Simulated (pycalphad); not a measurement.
An equivalent pycalphad script:

```python
from pycalphad import Database, equilibrium, calculate, variables as v
import numpy as np
db = Database('COST507.tdb')
comps = ['CR', 'ZN', 'VA']
phases = ['BCC_A2', 'CRZN13', 'CRZN17', 'HCP_ZN', 'LIQUID']
eq = equilibrium(db, comps, phases, {v.X('ZN'): 0.4245, v.T: np.arange(1450, 349, -25), v.P: 101325, v.N: 1}, output=['HM', 'SM'])
```

Source of the numbers: pycalphad with the COST 507 light-alloy database (1999); pressure 1 atm. No gas phase is included, though pure Zn would boil below 1450 K. The database dates from 1999; later assessments differ in places, in temperatures and in the compounds included. Amounts are mole fractions of atoms. Diffusion is slow at the low end, where real alloys seldom reach equilibrium.

Results at three of the temperatures:

```
T = 1375.00 K, P = 101325 Pa, N = 1 mol of atoms
G = -74518 J/mol, H = 38041 J/mol, S = 81.86 J/(mol K)  (SER reference)
chemical potentials (J/mol): Cr -59839, Zn -94419
phase             fraction      x(Cr)      x(Zn)
BCC_A2              0.5130     1.0000    3.3e-05
LIQUID              0.4870     0.1285     0.8715
```

```
T = 1125.00 K, P = 101325 Pa, N = 1 mol of atoms
G = -55088 J/mol, H = 27759 J/mol, S = 73.64 J/(mol K)  (SER reference)
chemical potentials (J/mol): Cr -43948, Zn -70191
phase             fraction      x(Cr)      x(Zn)
BCC_A2              0.5570     1.0000   3.86e-05
LIQUID              0.4430     0.0417     0.9583
```

```
T = 800.00 K, P = 101325 Pa, N = 1 mol of atoms
G = -32947 J/mol, H = 16882 J/mol, S = 62.29 J/(mol K)  (SER reference)
chemical potentials (J/mol): Cr -26139, Zn -42178
phase             fraction      x(Cr)      x(Zn)
BCC_A2              0.5733     1.0000   4.87e-05
LIQUID              0.4267     0.0052     0.9948
```

Changes of the phase set, refined by bisection:

```
T (K)       phases above     phases below
-------  ---------------  ---------------
763 ± 1  BCC_A2 + LIQUID  BCC_A2 + CRZN13
```

Database names, with the compositions (at.%) that they take in these runs: CRZN13: Zn 93 Cr 7. BCC_A2 is bcc.
